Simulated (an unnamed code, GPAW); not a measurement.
# Optical response of TePt2Se (model structure)

Aim: the dielectric function of TePt2Se (model structure), and the optical constants that follow from it. The cell was made here by substitution or stacking, whether or not such a phase is known. It was built so: 1 of the 2 Te atoms of the cell replaced by Se in the P6_3/mmc structure of TePt. The cell is first relaxed with the unnamed code.

Calculated with GPAW 26.7.0; DFT, RPBE, plane-wave PAW (GPAW data sets), scalar-relativistic, RPA, optical limit.

### Step 1. The structure

The structure is hexagonal, space group P-6m2 (No. 187). The conventional cell has a = 3.989 Å, b = 3.989 Å, c = 5.285 Å, α = 90.00°, β = 90.00°, γ = 120.00°. Nearest to Pt lie 2 Pt at 2.64 Å and 3 Se at 2.66 Å and 3 Te at 2.66 Å. Te has 6 Pt at 2.66 Å nearest. Nearest to Se lie 6 Pt at 2.66 Å. 1 of the 2 Te atoms of the cell replaced by Se in the P6_3/mmc structure of TePt. Farther neighbours and most contacts between anions are not listed.

Coordinates:

```cif
data_structure
_symmetry_space_group_name_H-M 'P-6m2'
_symmetry_Int_Tables_number 187
_cell_length_a 3.9895
_cell_length_b 3.9895
_cell_length_c 5.2850
_cell_angle_alpha 90.000
_cell_angle_beta 90.000
_cell_angle_gamma 120.000
_cell_volume 72.85
loop_
_atom_site_label
_atom_site_type_symbol
_atom_site_symmetry_multiplicity
_atom_site_Wyckoff_symbol
_atom_site_fract_x
_atom_site_fract_y
_atom_site_fract_z
_atom_site_occupancy
Pt1 Pt 2 i 0.66667 0.33333 0.25000 1
Te1 Te 1 a 0.00000 0.00000 0.00000 1
Se1 Se 1 d 0.33333 0.66667 0.50000 1
```

### Step 2. Relaxation

Spectra hang on bond lengths, so the cell is first brought to its minimum.

This step: DFT, RPBE, plane-wave PAW, default files, scalar-relativistic, relaxation (unnamed code).

Input file input.yaml:

```yaml
crystal:
  lattice:
    - [3.98947044, 0.0, 0.0]
    - [-1.99473522, 3.45498275, 0.0]
    - [0.0, 0.0, 5.28500511]
  atoms:
    - { symbol: Pt, position: [0.0, 0.0, 0.5] }
    - { symbol: Pt, position: [0.0, 0.0, 0.0] }
    - { symbol: Te, position: [0.33333333, 0.66666667, 0.25] }
    - { symbol: Se, position: [0.66666667, 0.33333333, 0.75] }
kpoints:
  mp_grid: { grid: [7, 7, 4] }
scf:
  occupations: { method: fermi_dirac, width: 0.05 }
hamiltonian:
  xc: rpbe
output:
  forces: true
  stress: true
  write_density: true
  write_potential: true
  elf: true
  volumetric_format: npy
relax:
  f_tol: 0.02
  max_steps: 50
  cell: {}
```

Command:

```console
dft run input.yaml --threads 1 --pin off --max-ram 4096MiB --backend cpu --events-out ev --progress --plain --runs-dir out
```

Numbers of over 12 decimals in the logs are rounded to 6 here.

The program printed:

```text
Engine: dft, aarch64-unknown-linux-gnu
Pseudopotentials: kind: paw
Pseudopotential: Pt, paw, valence charge 18, recommended cutoff 420 eV (normal), Pt.paw
Pseudopotential: Te, paw, valence charge 16, recommended cutoff 420 eV (normal), Te.paw
Pseudopotential: Se, paw, valence charge 16, recommended cutoff 420 eV (normal), Se.paw
Functional definition: RPBE
  parameter kappa = 0.804
  parameter beta = 0.066725
  exchange = rpbe_x(kappa = kappa, mu = beta*pi^2/3)
  correlation = pbe_c(beta = beta)
Crystal: 4 atoms, lattice volume = 72.846 Å³
Basis set: ecut = 420 eV, 1421 PW (Γ), exchange–correlation on 54×54×72 points (8 copies of the dense FFT grid, shifted against one another)
Bands: 41, of which v1, the nominal top of the filled ones, is band 34 counted from 1 (33 counted from 0)
Symmetry: 12 space group operations
Space group: P-6m2 (ITA 187), of the structure as read, at distance tolerance 4.2e-5 Å
k-points: 24 of 196 (time reversal used)
Non-local potential: Pt, projectors of the file, l = 0: 3, l = 1: 2, l = 2: 2, l = 3: 1
Non-local potential: Te, projectors of the file, l = 0: 2, l = 1: 2, l = 2: 2, l = 3: 2
Non-local potential: Se, projectors of the file, l = 0: 2, l = 1: 2, l = 2: 3, l = 3: 1
PAW form: soft (Blöchl's): semilocal exchange-correlation on the pseudo side does not see the compensation charge
PAW frozen core: Pt, regenerated for the run's functional, and the local potential with it (the file was generated under x = pbe(κ = 0.804, μ = 0.219515), c = pbe(β = 0.066725))
PAW frozen core: Te, regenerated for the run's functional, and the local potential with it (the file was generated under x = pbe(κ = 0.804, μ = 0.219515), c = pbe(β = 0.066725))
PAW frozen core: Se, regenerated for the run's functional, and the local potential with it (the file was generated under x = pbe(κ = 0.804, μ = 0.219515), c = pbe(β = 0.066725))
PAW one-centre angular grid: Pt, 590 points (default); XC on 64 Gauss nodes
PAW one-centre angular grid: Te, 590 points (default); XC on 64 Gauss nodes
PAW one-centre angular grid: Se, 590 points (default); XC on 64 Gauss nodes
Initial density: superposition of atomic densities (neutral atoms: chi_scale 0, normalization atom), corrected by the library's trained network
Initial wavefunctions: pseudopotential atomic-orbital guess
Functional: x = rpbe, c = pbe(β = 0.066725)
SCF iter   1: F=—  HF=-37537.087197 eV  |F-HF|=—  |Δ(HF+E_count)|=         —  Δρ=4.10e-3  dr2=4.82e-3  ethr=1.77e-3  ⟨swp⟩=6.2  Hψ=3777  notcnv=0
preconditioner: auto → LDOS  [metal: Δε(μ)=0.033 eV  Ē_g=9.736 eV  σ=0.050 eV  W_gap=0.16  n_scr=22 (ndim 8)  ℏωp=24.6 eV  f_vac=0.018  D(μ)=2.65/eV (n_scr^D=22)  β→1.0]
SCF iter   2: F=—  HF=-37537.089295 eV  |F-HF|=—  |Δ(HF+E_count)|=   2.10e-3  Δρ=8.61e-4  dr2=1.12e-3  ethr=7.08e-6  ⟨swp⟩=2.0  Hψ=1690  notcnv=0  defer=32
SCF iter   3: F=—  HF=-37537.089173 eV  |F-HF|=—  |Δ(HF+E_count)|=   1.22e-4  Δρ=6.18e-4  dr2=6.32e-4  ethr=1.65e-6  ⟨swp⟩=2.0  Hψ=1717  notcnv=0  defer=32
SCF iter   4: F=—  HF=-37537.089024 eV  |F-HF|=—  |Δ(HF+E_count)|=   1.49e-4  Δρ=2.09e-4  dr2=7.56e-5  ethr=9.29e-7  ⟨swp⟩=2.0  Hψ=1245  notcnv=0  defer=32
SCF iter   5: F=—  HF=-37537.088963 eV  |F-HF|=—  |Δ(HF+E_count)|=   6.05e-5  Δρ=6.51e-5  dr2=6.38e-6  ethr=1.11e-7  ⟨swp⟩=2.0  Hψ=1565  notcnv=0  defer=32
SCF iter   6: F=—  HF=-37537.088962 eV  |F-HF|=—  |Δ(HF+E_count)|=   1.59e-6  Δρ=1.03e-5  dr2=1.44e-7  ethr=9.38e-9  ⟨swp⟩=2.0  Hψ=1307  notcnv=0  defer=32
SCF iter   7: F=-37537.088962 eV  HF=-37537.088962 eV  |F-HF|=1.75e-10  |Δ(HF+E_count)|=   2.35e-8  Δρ=1.63e-6  dr2=1.54e-9  ethr=1.47e-10  ⟨swp⟩=8.0  Hψ=5812  notcnv=0
SCF 1 converged in 7 iterations: F = -37537.088962 eV  dr2 = 1.54e-9
  greatest PAW one-centre occupation: 1.000 electrons in one spin orbital (limit 2), on the Pt atom at site 1 (counted from 0), in its partial waves of l = 0
relax step   1: F+E_penalty+E_count = -37537.08896171 eV  Δ(F+E_penalty+E_count) = +0.000e0 eV  max|allowed force component| = 8.215e-1 eV/Å  Δτ_max = 0.0000 Å  P = +26.078 GPa  Ω = 72.846 Å³  (7 SCF iters, dr2 threshold 1.00e-7 eV, accepted)
Crystal: 4 atoms, lattice volume = 82.418 Å³
Basis set: ecut = 420 eV, 1591 PW (Γ), exchange–correlation on 54×54×72 points (8 copies of the dense FFT grid, shifted against one another)
Initial density: handed on by an earlier stage of this run
Initial wavefunctions: those handed on with the density
iter 1 solved again at ethr=1.27e-4 eV; its pass at ethr=3.10e-3 eV (dr2=8.60e-2 eV) is discarded
SCF iter   1: F=—  HF=-37537.924782 eV  |F-HF|=—  |Δ(HF+E_count)|=         —  Δρ=7.79e-3  dr2=8.68e-2  ethr=1.27e-4  ⟨swp⟩=1.9  Hψ=5748  notcnv=0
preconditioner: auto → LDOS  [metal: Δε(μ)=0.049 eV  Ē_g=8.857 eV  σ=0.050 eV  W_gap=0.24  n_scr=22 (ndim 8)  ℏωp=23.1 eV  f_vac=0.039  D(μ)=3.21/eV (n_scr^D=22)  β→1.0]
SCF iter   2: F=—  HF=-37537.918299 eV  |F-HF|=—  |Δ(HF+E_count)|=   6.48e-3  Δρ=3.45e-3  dr2=1.65e-2  ethr=1.27e-4  ⟨swp⟩=2.6  Hψ=1518  notcnv=0
SCF iter   3: F=—  HF=-37537.915486 eV  |F-HF|=—  |Δ(HF+E_count)|=   2.81e-3  Δρ=1.83e-3  dr2=7.34e-3  ethr=2.42e-5  ⟨swp⟩=2.0  Hψ=1943  notcnv=0  defer=3
SCF iter   4: F=—  HF=-37537.913967 eV  |F-HF|=—  |Δ(HF+E_count)|=   1.52e-3  Δρ=8.11e-4  dr2=1.43e-3  ethr=1.08e-5  ⟨swp⟩=2.0  Hψ=1269  notcnv=0  defer=3
SCF iter   5: F=—  HF=-37537.913687 eV  |F-HF|=—  |Δ(HF+E_count)|=   2.80e-4  Δρ=1.75e-4  dr2=6.21e-5  ethr=2.10e-6  ⟨swp⟩=2.0  Hψ=1367  notcnv=0  defer=3
SCF iter   6: F=—  HF=-37537.913676 eV  |F-HF|=—  |Δ(HF+E_count)|=   1.11e-5  Δρ=4.62e-5  dr2=2.99e-6  ethr=9.13e-8  ⟨swp⟩=2.0  Hψ=1676  notcnv=0  defer=3
SCF iter   7: F=-37537.913675 eV  HF=-37537.913675 eV  |F-HF|=3.43e-8  |Δ(HF+E_count)|=   6.54e-7  Δρ=1.24e-5  dr2=8.15e-8  ethr=5.88e-10  ⟨swp⟩=9.4  Hψ=8446  notcnv=0
SCF 2 converged in 7 iterations: F = -37537.913675 eV  dr2 = 8.15e-8
relax step   2: F+E_penalty+E_count = -37537.91367513 eV  Δ(F+E_penalty+E_count) = -8.247e-1 eV  max|allowed force component| = 2.079e-1 eV/Å  Δτ_max = 0.0303 Å  P = +3.483 GPa  Ω = 82.418 Å³  energy of the carried Pulay correction = -3.175e-3 eV  (7 SCF iters, dr2 threshold 4.00e-7 eV, accepted)
Crystal: 4 atoms, lattice volume = 84.101 Å³
Basis set: ecut = 420 eV, 1621 PW (Γ), exchange–correlation on 54×54×72 points (8 copies of the dense FFT grid, shifted against one another)
iter 1 solved again at ethr=2.33e-6 eV; its pass at ethr=3.10e-3 eV (dr2=1.59e-3 eV) is discarded
SCF iter   1: F=—  HF=-37537.938048 eV  |F-HF|=—  |Δ(HF+E_count)|=         —  Δρ=1.16e-3  dr2=1.76e-3  ethr=2.33e-6  ⟨swp⟩=2.1  Hψ=5324  notcnv=0
preconditioner: auto → LDOS  [metal: Δε(μ)=0.050 eV  Ē_g=8.695 eV  σ=0.050 eV  W_gap=0.24  n_scr=22 (ndim 8)  ℏωp=22.9 eV  f_vac=0.035  D(μ)=3.39/eV (n_scr^D=22)  β→1.0]
SCF iter   2: F=—  HF=-37537.937859 eV  |F-HF|=—  |Δ(HF+E_count)|=   1.90e-4  Δρ=3.70e-4  dr2=1.52e-4  ethr=2.33e-6  ⟨swp⟩=2.0  Hψ=1309  notcnv=0
SCF iter   3: F=—  HF=-37537.937880 eV  |F-HF|=—  |Δ(HF+E_count)|=   2.13e-5  Δρ=2.39e-4  dr2=1.19e-4  ethr=2.24e-7  ⟨swp⟩=2.0  Hψ=1751  notcnv=0
SCF iter   4: F=—  HF=-37537.937851 eV  |F-HF|=—  |Δ(HF+E_count)|=   2.91e-5  Δρ=5.29e-5  dr2=3.86e-6  ethr=1.75e-7  ⟨swp⟩=2.0  Hψ=1316  notcnv=0
SCF iter   5: F=-37537.937850 eV  HF=-37537.937851 eV  |F-HF|=2.27e-7  |Δ(HF+E_count)|=   2.70e-7  Δρ=1.40e-5  dr2=2.32e-7  ethr=5.88e-10  ⟨swp⟩=7.4  Hψ=7736  notcnv=0
SCF 3 converged in 5 iterations: F = -37537.937850 eV  dr2 = 2.32e-7
relax step   3: F+E_penalty+E_count = -37537.93785044 eV  Δ(F+E_penalty+E_count) = -2.418e-2 eV  max|allowed force component| = 1.045e-1 eV/Å  Δτ_max = 0.0045 Å  P = +0.904 GPa  Ω = 84.101 Å³  energy of the carried Pulay correction = -3.693e-3 eV  (5 SCF iters, dr2 threshold 4.00e-7 eV, accepted)
[...]
relax step   4: F+E_penalty+E_count = -37537.94037178 eV  Δ(F+E_penalty+E_count) = -2.521e-3 eV  max|allowed force component| = 1.561e-2 eV/Å  Δτ_max = 0.0061 Å  P = -0.096 GPa  Ω = 84.788 Å³  energy of the carried Pulay correction = -3.902e-3 eV  (5 SCF iters, dr2 threshold 4.00e-7 eV, accepted)
[...]
relax step   5: F+E_penalty+E_count = -37537.94044947 eV  Δ(F+E_penalty+E_count) = -7.770e-5 eV  max|allowed force component| = 7.541e-4 eV/Å  Δτ_max = 0.0008 Å  P = +0.000 GPa  Ω = 84.723 Å³  energy of the carried Pulay correction = -3.882e-3 eV  (4 SCF iters, dr2 threshold 8.28e-8 eV, accepted)
Basis set: ecut = 420 eV, 1645 PW (Γ), exchange–correlation on 60×60×80 points (8 copies of the dense FFT grid, shifted against one another)
Initial wavefunctions: pseudopotential atomic-orbital guess (no wavefunctions were taken with the density)
iter 1 solved again at ethr=1.66e-7 eV; its pass at ethr=3.10e-3 eV (dr2=1.13e-4 eV) is discarded
SCF iter   1: F=—  HF=-37537.934786 eV  |F-HF|=—  |Δ(HF+E_count)|=         —  Δρ=9.53e-4  dr2=2.38e-5  ethr=1.66e-7  ⟨swp⟩=3.9  Hψ=6298  notcnv=0
preconditioner: auto → LDOS  [metal: Δε(μ)=0.052 eV  Ē_g=8.643 eV  σ=0.050 eV  W_gap=0.25  n_scr=22 (ndim 8)  ℏωp=22.8 eV  f_vac=0.035  D(μ)=3.53/eV (n_scr^D=22)  β→1.0]
SCF iter   2: F=—  HF=-37537.943355 eV  |F-HF|=—  |Δ(HF+E_count)|=   8.57e-3  Δρ=4.31e-5  dr2=1.85e-6  ethr=3.50e-8  ⟨swp⟩=2.3  Hψ=1842  notcnv=0
SCF iter   3: F=—  HF=-37537.943354 eV  |F-HF|=—  |Δ(HF+E_count)|=   1.14e-6  Δρ=1.57e-5  dr2=3.55e-7  ethr=2.72e-9  ⟨swp⟩=2.0  Hψ=1486  notcnv=0
SCF iter   4: F=—  HF=-37537.943354 eV  |F-HF|=—  |Δ(HF+E_count)|=   4.23e-7  Δρ=1.01e-5  dr2=1.74e-7  ethr=5.21e-10  ⟨swp⟩=2.0  Hψ=1751  notcnv=0
SCF iter   5: F=—  HF=-37537.943354 eV  |F-HF|=—  |Δ(HF+E_count)|=   5.55e-9  Δρ=2.75e-6  dr2=9.38e-9  ethr=2.56e-10  ⟨swp⟩=2.0  Hψ=1746  notcnv=0
SCF iter   6: F=—  HF=-37537.943354 eV  |F-HF|=—  |Δ(HF+E_count)|=   2.46e-9  Δρ=5.91e-7  dr2=3.03e-10  ethr=1.38e-11  ⟨swp⟩=2.0  Hψ=1463  notcnv=0
SCF iter   7: F=-37537.943354 eV  HF=-37537.943354 eV  |F-HF|=7.28e-12  |Δ(HF+E_count)|=  4.15e-10  Δρ=1.27e-7  dr2=1.75e-11  ethr=1.00e-12  ⟨swp⟩=6.9  Hψ=4705  notcnv=0
SCF 6 converged in 7 iterations: F = -37537.943354 eV  dr2 = 1.75e-11
relax step   6: F+E_penalty+E_count = -37537.94335431 eV  Δ(F+E_penalty+E_count) = -2.905e-3 eV  max|allowed force component| = 8.032e-4 eV/Å  Δτ_max = 0.0000 Å  P = +0.003 GPa  Ω = 84.723 Å³  stress off target by 1.36e-2 GPa  SCF on the basis re-selected at this cell (its energy is not comparable with the rows above)  (7 SCF iters)
basis re-selected at this cell: Δ(F+E_penalty+E_count) = -2.905e-3 eV, ΔP = +0.003 GPa vs the last step (what re-selecting the basis moved, of the pressure what is left beyond the Pulay correction that the steps carried, after the strain that the cell walked since its last selection, with what the two solves' SCF thresholds leave and, on support functions, any second-order correction that the steps lacked; it is no measure of the basis error at this ecutwfc). The dense FFT grid was sized anew with the basis: this SCF ran on 30×30×40 points, the steps before it on 27×27×36, so part of this shift can come from that change (see relax.cell in the input reference). [rest of the remark cut]
SCF converged after 7 iterations
Free energy (F): -37537.943354 eV
Harris-Foulkes:  -37537.943354 eV  (|F-HF|=7.28e-12)
Internal energy: -37537.916752 eV  (E = F + TS)
E sigma→0 (E₀):  -37537.930053 eV
Entropy (-TS):   -0.026603 eV (-6.651 meV/atom)
Fermi energy:    14.700498 eV
--- Per-component energies (eV) ---
  E_band       = -1030.583820
  E_kinetic    = 1573.518565
  E_local      = -7212.925173  (includes V_loc(G=0)·N_el)
  E_nonlocal   = -506.455305
  E_hartree    = 3329.520756
  E_xc         = -751.485693
  E_vxc        = -805.793886  (∫ρ·V_xc dr)
  E_paw        = -25525.736034  (= ΣΔE_a)
  E_vpaw       = -737.969181  (= ΣTr[D̂ρ^β])
  E_aug_tail   = -0.000343  (compensation charges beyond the density's cutoff)
  E_ewald      = -8443.965297
  E_core_change = -0.388226  (= ΣΔE_core)
  E_smearing   = -0.026603  (= −TS)
  E_closure    = -0.000000  (closes the sum)
  Σ components = -37537.943354   (vs F -37537.943354, Δ=0.00e0)
--- Forces (eV/Å), atoms counted from 1 ---
  atom   1  Pt     0.00000000    -0.00000000     0.00080319
  atom   2  Pt     0.00000000    -0.00000000    -0.00080319
  atom   3  Te     0.00000000     0.00000000     0.00000000
  atom   4  Se     0.00000000    -0.00000000     0.00000000
  max |Σ_I F_I| component: 7.55e-17 eV/Å
--- Stress (GPa, compression-positive) ---
       -0.002503       0.000000       0.000000
        0.000000      -0.002503       0.000000
        0.000000       0.000000       0.013622
  P = ⅓ Tr σ = 0.0029 GPa (0.029 kbar)
--- Band table (eV; the first three rows and the last of 24) ---
  k-point 0: bands = [... 30 lower, 13.0882, 13.0882, 14.4264, 15.4428, 15.6318, 16.8948, 16.8948, 17.2010, ... 3 higher]
  k-point 1: bands = [... 30 lower, 12.8771, 13.9735, 14.2328, 14.2328, 16.6242, 16.6242, 17.2725, 18.0932, ... 3 higher]
  k-point 2: bands = [... 30 lower, 11.9100, 12.5050, 15.1892, 15.1892, 16.0847, 16.0847, 18.5614, 18.6449, ... 3 higher]
  k-point 23: bands = [... 30 lower, 12.4348, 12.7276, 13.1359, 13.3550, 16.5656, 16.5735, 17.9628, 19.1443, ... 3 higher]
--- Relaxed structure (5 steps of the walk, 5 accepted, 1 SCFs on fresh bases) ---
  F+E_penalty+E_count = -37537.94335431 eV   max|allowed force component| = 8.032e-4 eV/Å   (the final SCF, on the basis selected at the relaxed cell)
  cell:  # Å, volume = 84.7226 Å³
    - [4.173651, 0.0, 0.0]
    - [-2.086826, 3.614488, 0.0]
    - [0.0, 0.0, 5.616122]
  atoms:
    - { symbol: Pt, position: [0, 0, 0.503861] }
    - { symbol: Pt, position: [0, 0, -0.00386115] }
    - { symbol: Te, position: [0.333333, 0.666667, 0.250000] }
    - { symbol: Se, position: [0.666667, 0.333333, 0.75] }
```

Wall time 36 s (1 thread of Arm Neoverse V2, shared host); peak memory 0.39 GiB.

Step by step:

```csv
step,energy less that of the first step (eV),largest force component (eV/Å),pressure (GPa),volume (Å³)
1,0.0000,0.8215,26.08,72.85
2,-0.8247,0.2079,3.48,82.42
3,-0.8489,0.1045,0.90,84.10
4,-0.8514,0.0156,-0.10,84.79
5,-0.8515,0.0008,0.00,84.72
6*,-0.8544,0.0008,0.00,84.72
```

Relaxation steps marked * repeat the geometry before them on a plane-wave basis chosen anew for their cell, so energy and pressure can jump there.

Forces are held to the 12 operations that the run works with; a distortion that breaks them can't arise in this run.

```csv
"conventional cell, symmetrised",before,after,change
a (Å),3.989,4.174,+4.6 %
b (Å),3.989,4.174,+4.6 %
c (Å),5.285,5.616,+6.3 %
volume (Å³/atom),18.21,21.18,+16.3 %
```

The atoms that moved most (Å, as changes of fractional coordinates times the final cell):

```csv
atom,dx,dy,dz,length
Pt2,0.000,0.000,-0.022,0.022
Pt1,0.000,0.000,0.022,0.022
```

The relaxed structure:

```xyz
4
Lattice="4.1737 0.0000 0.0000 -2.0868 3.6145 0.0000 0.0000 0.0000 5.6161" Properties=species:S:1:pos:R:3 pbc="T T T"
Pt    0.0000    0.0000    2.8297
Pt    0.0000    0.0000   -0.0217
Te    0.0000    2.4097    1.4040
Se    2.0868    1.2048    4.2121
```

The relaxation ends with a largest force component of 8.0e-4 eV/Å and a pressure of 0.00 GPa.

[end of part 1 of 2]

[Machine, clock and banner lines and Python warnings are left out of the logs.]

[Logs are printed without paths, hosts, clocks, repeated set-up lines and the standing remarks that a program may print on its own settings, such as how far it seeks lower states.]

[Hosts, paths, dates, database ids (printed as entryN), source tags and the programs' standing remarks are cut or masked in the printed files.]
